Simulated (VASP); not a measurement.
# What goes wrong when the gap of ZnWO4 is computed with a bad input

Aim: see how common mistakes in a band-structure run show up, on ZnWO4. The starting structure is a measured crystal structure from the Crystallography Open Database. Cell and atoms stay as given unless a step says otherwise.

Program: VASP 6.6.1. Level of theory: Kohn-Sham DFT with plane waves and PAW; LDA. Results are calculated unless marked as measured.

## Step 1: Set-up

The structure is monoclinic, space group P2/c (No. 13). The conventional cell has a = 4.699 Å, b = 5.729 Å, c = 4.937 Å, α = 90.00°, β = 90.61°, γ = 90.00°. W has 6 O at 1.80 to 2.14 Å nearest. Nearest to Zn lie 6 O at 2.03 to 2.23 Å. O has 1 W at 1.80 Å and 2 Zn at 2.09 to 2.23 Å nearest. O has 2 W at 1.92 to 2.14 Å and 1 Zn at 2.03 Å nearest. Farther neighbours and most contacts between anions are not listed.

Structure file:

```cif
data_structure
_symmetry_space_group_name_H-M 'P 1'
_symmetry_Int_Tables_number 1
_cell_length_a 4.6986
_cell_length_b 5.7293
_cell_length_c 4.9367
_cell_angle_alpha 90.000
_cell_angle_beta 90.615
_cell_angle_gamma 90.000
_cell_volume 132.89
loop_
_atom_site_label
_atom_site_type_symbol
_atom_site_fract_x
_atom_site_fract_y
_atom_site_fract_z
_atom_site_occupancy
W1 W 0.00000 0.81742 0.75000 1
W2 W 0.00000 0.18258 0.25000 1
Zn3 Zn 0.50000 0.31600 0.75000 1
Zn4 Zn 0.50000 0.68400 0.25000 1
O5 O 0.25650 0.62230 0.89960 1
O6 O 0.74350 0.62230 0.60040 1
O7 O 0.74350 0.37770 0.10040 1
O8 O 0.25650 0.37770 0.39960 1
O9 O 0.21690 0.89490 0.43630 1
O10 O 0.78310 0.89490 0.06370 1
O11 O 0.78310 0.10510 0.56370 1
O12 O 0.21690 0.10510 0.93630 1
```

## Step 2: Reference bands

INCAR reads:

```
SYSTEM = ZnWO4
PREC = Accurate
ENCUT = 460
EDIFF = 1E-06
NELM = 100
ISMEAR = 0
SIGMA = 0.03
LREAL = .FALSE.
ALGO = Normal
GGA = CA
NBANDS = 70
LORBIT = 11
LWAVE = .FALSE.
LCHARG = .FALSE.
KPAR = 8
LASPH = .TRUE.
```

POSCAR reads:

```
ZnWO4
1.0
    4.6986000000      0.0000000000      0.0000000000
    0.0000000000      5.7293000000      0.0000000000
   -0.0529884090      0.0000000000      4.9364156144
W Zn O
2 2 8
Direct
    0.0000000000      0.8174200000      0.7500000000
    0.0000000000      0.1825800000      0.2500000000
    0.5000000000      0.3160000000      0.7500000000
    0.5000000000      0.6840000000      0.2500000000
    0.2565000000      0.6223000000      0.8996000000
    0.7435000000      0.6223000000      0.6004000000
    0.7435000000      0.3777000000      0.1004000000
    0.2565000000      0.3777000000      0.3996000000
    0.2169000000      0.8949000000      0.4363000000
    0.7831000000      0.8949000000      0.0637000000
    0.7831000000      0.1051000000      0.5637000000
    0.2169000000      0.1051000000      0.9363000000
```

KPOINTS reads:

```
Automatic mesh
0
Gamma
6 4 4
0 0 0
```

KPOINTS_OPT reads:

```
Line mode
8
Line-mode
Reciprocal
  0.00000000   0.00000000   0.00000000 GAMMA
  0.00000000   0.00000000   0.50000000 Y

  0.00000000   0.00000000   0.50000000 Y
 -0.49494908   0.00000000   0.50558178 H

 -0.49494908   0.00000000   0.50558178 H
 -0.50000000   0.00000000   0.50000000 C

 -0.50000000   0.00000000   0.50000000 C
 -0.50000000   0.50000000   0.50000000 E

 -0.50000000   0.50000000   0.50000000 E
 -0.50505092   0.50000000   0.49441822 M1

 -0.50505092   0.50000000   0.49441822 M1
 -0.50000000   0.50000000   0.00000000 A

 -0.50000000   0.50000000   0.00000000 A
 -0.50000000   0.00000000   0.00000000 X

 -0.50000000   0.00000000   0.00000000 X
 -0.50505092   0.00000000   0.49441822 H1

 -0.49494908   0.50000000   0.50558178 M
  0.00000000   0.50000000   0.50000000 D

  0.00000000   0.50000000   0.50000000 D
  0.00000000   0.50000000   0.00000000 Z

  0.00000000   0.00000000   0.50000000 Y
  0.00000000   0.50000000   0.50000000 D
```

The projector-augmented-wave data sets are W, Zn and O (LDA family, release 64).

The run is started by

```bash
$ mpirun -np 8 vasp_std
```

Output:

```text
[banner, memory and clock lines left out]
running    8 mpi-ranks, on    1 nodes
 distrk:  each k-point on    1 cores,    8 groups
 distr:  one band on    1 cores,    1 groups

 POSCAR found type information on POSCAR W ZnO
 POSCAR found :  3 types and      12 ions
|                                                                             |
|           W    W    AA    RRRRR   N    N  II  N    N   GGGG   !!!           |
|           W    W   A  A   R    R  NN   N  II  NN   N  G    G  !!!           |
|           W    W  A    A  R    R  N N  N  II  N N  N  G       !!!           |
|           W WW W  AAAAAA  RRRRR   N  N N  II  N  N N  G  GGG   !            |
|           WW  WW  A    A  R   R   N   NN  II  N   NN  G    G                |
|           W    W  A    A  R    R  N    N  II  N    N   GGGG   !!!           |
|                                                                             |
|     For optimal performance we recommend to set                             |
|       NCORE = 2 up to number-of-cores-per-socket                            |
|     NCORE specifies how many cores store one orbital (NPAR=cpu/NCORE).      |
|     This setting can greatly improve the performance of VASP for DFT.       |
|     The default, NCORE=1 might be grossly inefficient on modern             |
|     multi-core architectures or massively parallel machines. Do your        |
|     Unfortunately you need to use the default for GW and RPA                |
|     calculations (for HF NCORE is supported but not extensively tested      |
|     yet).                                                                   |
|                                                                             |

 LDA part: xc-table for (Slater(with rela. corr.)+CA(PZ))
 , standard interpolation
 POSCAR, INCAR and KPOINTS ok, starting setup
 FFT: planning ... GRIDC
 FFT: planning ... GRID_SOFT
 FFT: planning ... GRID
 WAVECAR not read
 entering main loop
       N       E                     dE             d eps       ncg     rms          rms(c)
DAV:   1     0.829703051498E+03    0.82970E+03   -0.34864E+04  5888   0.129E+03
DAV:   2     0.113191967063E+02   -0.81838E+03   -0.73134E+03  6152   0.375E+02
DAV:   3    -0.116424014856E+03   -0.12774E+03   -0.12312E+03  6562   0.146E+02
DAV:   4    -0.121390541975E+03   -0.49665E+01   -0.49354E+01  6788   0.319E+01
DAV:   5    -0.121426330369E+03   -0.35788E-01   -0.35773E-01  6752   0.296E+00    0.747E+01
DAV:   6    -0.102834560818E+03    0.18592E+02   -0.37208E+01  8386   0.567E+01    0.163E+01
DAV:   7    -0.101909951583E+03    0.92461E+00   -0.95094E+00  6914   0.187E+01    0.258E+01
DAV:   8    -0.101297794247E+03    0.61216E+00   -0.10643E+00  7044   0.908E+00    0.635E+00
DAV:   9    -0.101259456127E+03    0.38338E-01   -0.22966E-01  8258   0.666E+00    0.725E-01
DAV:  10    -0.101259181973E+03    0.27415E-03   -0.39325E-02  6484   0.102E+00    0.518E-01
DAV:  11    -0.101258548158E+03    0.63382E-03   -0.31228E-03  6942   0.291E-01    0.172E-01
DAV:  12    -0.101258331458E+03    0.21670E-03   -0.76217E-04  8492   0.296E-01    0.349E-02
DAV:  13    -0.101258327651E+03    0.38067E-05   -0.96386E-05  7666   0.526E-02    0.522E-02
DAV:  14    -0.101258327283E+03    0.36824E-06   -0.22872E-05  7200   0.335E-02    0.308E-02
DAV:  15    -0.101258326105E+03    0.11775E-05   -0.26458E-06  5572   0.231E-02    0.507E-03
DAV:  16    -0.101258326106E+03   -0.87311E-09   -0.66657E-07  3594   0.410E-03
   1 F= -.10125833E+03 E0= -.10125833E+03  d E =-.197787E-23
 Start KPOINTS_OPT (optional k-point list driver)
k-point batch [1-42\88]
       N       E                     dE             ncg
DAV:   1     0.230587973680E+05   -0.59664E+05     5888
DAV:   2    -0.924980540431E+04   -0.32309E+05     6104
DAV:   3    -0.143026123061E+05   -0.50528E+04     6598
DAV:   4    -0.145054495352E+05   -0.20284E+03     6808
DAV:   5    -0.145071349701E+05   -0.16854E+01     6808
DAV:   6    -0.145071556658E+05   -0.20696E-01     6688
DAV:   7    -0.145071560309E+05   -0.36509E-03     6890
DAV:   8    -0.145071560382E+05   -0.72699E-05     5320
DAV:   9    -0.145071560386E+05   -0.40502E-06     4736
[...]
k-point batch [85-88\88]
       N       E                     dE             ncg
DAV:   1     0.733642692454E+05   -0.54747E+04      560
DAV:   2     0.702635945624E+05   -0.31007E+04      592
DAV:   3     0.697957929785E+05   -0.46780E+03      632
DAV:   4     0.697781343474E+05   -0.17659E+02      648
DAV:   5     0.697779933906E+05   -0.14096E+00      632
DAV:   6     0.697779917119E+05   -0.16787E-02      672
DAV:   7     0.697779916825E+05   -0.29394E-04      648
DAV:   8     0.697779916820E+05   -0.58708E-06      524
```

The job ended after 74 s (8 MPI ranks of AMD EPYC 9R14 (Zen 4), shared host; peak memory 4.1 GiB).

Lines that name or quote the potential files are left out of all logs, and their timing lines are given in words.

From OUTCAR (step 2):

```text
ion  position               nearest neighbor table
   1  0.000  0.817  0.750-   5 1.80   6 1.80   9 1.92  10 1.92  11 2.14  12 2.14   2 3.24   2 3.24

  LATTYP: Found a simple monoclinic cell.
 ALAT       =     4.6986000000
 B/A-ratio  =     1.2193632146
 C/A-ratio  =     1.0506746690
 COS(beta)  =    -0.0107335688

 Subroutine GETGRP returns: Found  4 space group operations
 (whereof  2 operations were pure point group operations)

The static configuration has the point symmetry S_2 .
 The point group associated with its full space group is C_2h.

 Found     42 irreducible k-points:

   k-points           NKPTS =     42   k-points in BZ     NKDIM =     42   number of bands    NBANDS=     70

   dimension x,y,z NGX =    36 NGY =   40 NGZ =   36
   dimension x,y,z NGXF=    72 NGYF=   80 NGZF=   72

   ENCUT  =  460.0 eV  33.81 Ry    5.81 a.u.   8.22 10.02  8.63*2*pi/ulx,y,z

   NELECT =      84.0000    total number of electrons

 k-points in reciprocal lattice and weights: Automatic mesh
   0.00000000  0.00000000  0.00000000       0.010
   0.16666667  0.00000000 -0.00000000       0.021
   0.33333333  0.00000000  0.00000000       0.021
   0.50000000  0.00000000  0.00000000       0.010
   0.00000000  0.25000000  0.00000000       0.021
   0.16666667  0.25000000 -0.00000000       0.042
   0.33333333  0.25000000  0.00000000       0.042
   0.50000000  0.25000000  0.00000000       0.021
   0.00000000  0.50000000  0.00000000       0.010
[...]
0.33333333  0.50000000  0.50000000       0.021
   0.50000000  0.50000000  0.50000000       0.010

 average (electrostatic) potential at core
       1 -44.6986       2 -44.6986       3 -35.8605       4 -35.8605       5 -73.3627
       6 -73.3627       7 -73.3627       8 -73.3627       9 -73.0888      10 -73.0888
      11 -73.0888      12 -73.0888

 E-fermi :   1.8554

 k-point     1 :       0.0000    0.0000    0.0000
  band No.  band energies     occupation
    ...
     38       0.8400      2.00000
     39       0.9454      2.00000
     40       1.2839      2.00000
     41       1.3650      2.00000
     42       1.4039      2.00000
     43       4.8884      0.00000
     44       5.3310      0.00000
     45       5.3648      0.00000
     46       5.3731      0.00000
     47       6.0934      0.00000
    ...

 k-point     2 :       0.1667    0.0000   -0.0000
  band No.  band energies     occupation
    ...
     38       0.7984      2.00000
     39       1.0310      2.00000
     40       1.1152      2.00000
     41       1.3379      2.00000
     42       1.4073      2.00000
     43       4.9469      0.00000
     44       5.2883      0.00000
     45       5.3084      0.00000
     46       5.3626      0.00000
     47       6.2620      0.00000
    ...

 k-point     3 :       0.3333    0.0000    0.0000
  band No.  band energies     occupation
    ...
     38       0.7820      2.00000
     39       1.0681      2.00000
     40       1.1073      2.00000
     41       1.4694      2.00000
     42       1.5181      2.00000
     43       5.0759      0.00000
     44       5.1674      0.00000
     45       5.2020      0.00000
     46       5.4710      0.00000
     47       5.9951      0.00000
    ...

  Total       -6.8708634     -6.5893497     -6.8999641      0.0000000      0.0000000      0.0174589
  in kB      -82.8400099    -79.4458810    -83.1908683      0.0000000      0.0000000      0.2104974
  external PRESSURE =     -81.8255864 kB  Pullay stress =       0.0000000 kB

  energy-cutoff  :      460.00
  volume of cell :      132.89
      direct lattice vectors                 reciprocal lattice vectors
     4.698600000  0.000000000  0.000000000     0.212829353  0.000000000  0.002284550
     0.000000000  5.729300000  0.000000000     0.000000000  0.174541392  0.000000000
    -0.052988409  0.000000000  4.936415614     0.000000000  0.000000000  0.202576136

 POSITION                                       TOTAL-FORCE (eV/Angst)
 -----------------------------------------------------------------------------------
     -0.03974      4.68324      3.70231         0.000000      0.116879      0.000000
     -0.01325      1.04606      1.23410         0.000000     -0.116879      0.000000
      2.30956      1.81046      3.70231         0.000000      0.129836      0.000000
      2.33605      3.91884      1.23410         0.000000     -0.129836      0.000000
      1.15752      3.56534      4.44080         0.088349      0.076224      0.111618
      3.46159      3.56534      2.96382        -0.088349      0.076224     -0.111618
      3.48809      2.16396      0.49562        -0.088349     -0.076224     -0.111618
      1.18402      2.16396      1.97259         0.088349     -0.076224      0.111618
      0.99601      5.12715      2.15376        -0.131439      0.004096     -0.060140
      3.67610      5.12715      0.31445         0.131439      0.004096      0.060140
      3.64960      0.60215      2.78266         0.131439     -0.004096      0.060140
      0.96951      0.60215      4.62197        -0.131439     -0.004096     -0.060140
 -----------------------------------------------------------------------------------
    total drift:                                0.000000     -0.000000      0.000000

  FREE ENERGIE OF THE ION-ELECTRON SYSTEM (eV)
  ---------------------------------------------------
  free  energy   TOTEN  =      -101.2583261062 eV

  energy  without entropy=     -101.2583261062  energy(sigma->0) =     -101.25832611

 total charge
# of ion       s       p       d       tot
------------------------------------------
    1        0.731   1.060   4.229   6.020
    2        0.731   1.060   4.229   6.020
    3        0.384   0.392   9.893  10.669
    4        0.384   0.392   9.893  10.669
    5        1.571   3.440   0.000   5.011
    6        1.571   3.440   0.000   5.011
    7        1.571   3.440   0.000   5.011
    8        1.571   3.440   0.000   5.011
    9        1.559   3.477   0.000   5.037
   10        1.559   3.477   0.000   5.037
   11        1.559   3.477   0.000   5.037
   12        1.559   3.477   0.000   5.037
--------------------------------------------------
tot         14.750  30.573  28.244  73.568

[... 3 further parts left out ...]
```

Spin-orbit coupling is off here; with elements this heavy it can split and shift levels by tenths of an eV. At this level the cell is under a tension of 8.2 GPa, so at these settings it is away from equilibrium. The data set W keeps the semicore shell frozen, which is cheaper and a little less accurate.

The reference gap is 2.753 eV.

## Step 3: Bands with a cutoff far too low

A slip made on purpose: a cutoff far too low. Against step 2 the input has ENCUT = 180 (also changed: NELM).

INCAR, as its differences from that of step 2:

```diff
@@ -2,5 +2,5 @@
 PREC = Accurate
-ENCUT = 460
+ENCUT = 180
 EDIFF = 1E-06
-NELM = 100
+NELM = 60
 ISMEAR = 0
```

POSCAR is that of step 2.

KPOINTS is that of step 2.

KPOINTS_OPT is that of step 2.

The run is started by

```bash
$ mpirun -np 8 vasp_std
```

Output:

```text
[banner, memory and clock lines left out]
running    8 mpi-ranks, on    1 nodes
[...]
[... a notice as in an earlier step ...]

 LDA part: xc-table for (Slater(with rela. corr.)+CA(PZ))
 , standard interpolation
 POSCAR, INCAR and KPOINTS ok, starting setup
[...]
entering main loop
       N       E                     dE             d eps       ncg     rms          rms(c)
DAV:   1     0.295375659192E+03    0.29538E+03   -0.20707E+04  5984   0.567E+02
DAV:   2    -0.836442076166E+02   -0.37902E+03   -0.35127E+03  6544   0.197E+02
DAV:   3    -0.113525705420E+03   -0.29881E+02   -0.29379E+02  6778   0.585E+01
DAV:   4    -0.113764279987E+03   -0.23857E+00   -0.23832E+00  6636   0.556E+00
[...]
DAV:  12    -0.101021754814E+03    0.56219E-04   -0.18406E-04  6722   0.594E-02    0.166E-02
DAV:  13    -0.101021754079E+03    0.73430E-06   -0.18788E-05  6358   0.198E-02    0.908E-03
DAV:  14    -0.101021753894E+03    0.18548E-06   -0.29858E-06  6152   0.758E-03
   1 F= -.10102175E+03 E0= -.10102175E+03  d E =-.100740E-14
 Start KPOINTS_OPT (optional k-point list driver)
k-point batch [1-42\88]
       N       E                     dE             ncg
DAV:   1     0.514105270236E+03   -0.51459E+05     5916
DAV:   2    -0.155802081692E+05   -0.16094E+05     6592
DAV:   3    -0.168703707441E+05   -0.12902E+04     6758
DAV:   4    -0.168813671436E+05   -0.10996E+02     6696
DAV:   5    -0.168814123359E+05   -0.45192E-01     6540
DAV:   6    -0.168814127469E+05   -0.41107E-03     6750
DAV:   7    -0.168814127514E+05   -0.44492E-05     5136
DAV:   8    -0.168814127517E+05   -0.29591E-06     4862
[...]
k-point batch [85-88\88]
       N       E                     dE             ncg
DAV:   1     0.452068807356E+05   -0.44828E+04      566
DAV:   2     0.436689811077E+05   -0.15379E+04      640
DAV:   3     0.435458520929E+05   -0.12313E+03      648
DAV:   4     0.435448260886E+05   -0.10260E+01      632
DAV:   5     0.435448219039E+05   -0.41847E-02      606
DAV:   6     0.435448218649E+05   -0.38967E-04      648
DAV:   7     0.435448218645E+05   -0.43891E-06      494
```

Wall time 19 s (8 MPI ranks); peak memory 1.7 GiB.

Parts of OUTCAR (step 3):

```text
  Total     -242.4594050   -241.9613990   -239.6605523      0.0000000      0.0000000     -1.6567075
  in kB    -2923.2628150  -2917.2585002  -2889.5178584      0.0000000      0.0000000    -19.9744429
  external PRESSURE =   -2910.0130579 kB  Pullay stress =       0.0000000 kB

 POSITION                                       TOTAL-FORCE (eV/Angst)
 -----------------------------------------------------------------------------------
     -0.03974      4.68324      3.70231        -0.000000      0.916350     -0.000000
     -0.01325      1.04606      1.23410        -0.000000     -0.916350      0.000000
      2.30956      1.81046      3.70231        -0.000000     -0.424362      0.000000
      2.33605      3.91884      1.23410        -0.000000      0.424362      0.000000
      1.15752      3.56534      4.44080         0.498614     -0.180153      0.300211
      3.46159      3.56534      2.96382        -0.498614     -0.180153     -0.300211
      3.48809      2.16396      0.49562        -0.498614      0.180153     -0.300211
      1.18402      2.16396      1.97259         0.498614      0.180153      0.300211
      0.99601      5.12715      2.15376        -0.151904      0.606278     -0.674306
      3.67610      5.12715      0.31445         0.151904      0.606278      0.674306
      3.64960      0.60215      2.78266         0.151904     -0.606278      0.674306
      0.96951      0.60215      4.62197        -0.151904     -0.606278     -0.674306
 -----------------------------------------------------------------------------------
    total drift:                                0.000000     -0.000000      0.000000

  FREE ENERGIE OF THE ION-ELECTRON SYSTEM (eV)
  ---------------------------------------------------
  free  energy   TOTEN  =      -101.0217538939 eV

  energy  without entropy=     -101.0217538939  energy(sigma->0) =     -101.02175389

[... 1 part as in an earlier step ...]

[... 2 further parts left out ...]
[key lines of the parts left out:]
E-fermi :   2.1916
```

With a cutoff far too low the gap is 2.531 eV, -0.222 eV from the reference.

[end of part 1 of 2]

[Lines on the potential files, build, host, timing and source positions are cut from VASP's logs without a mark.]

[Logs are printed without paths, hosts, clocks, repeated set-up lines and the standing remarks that a program may print on its own settings, such as how far it seeks lower states.]

[Hosts, paths, dates, database ids (printed as entryN), source tags and the programs' standing remarks are cut or masked in the printed files.]
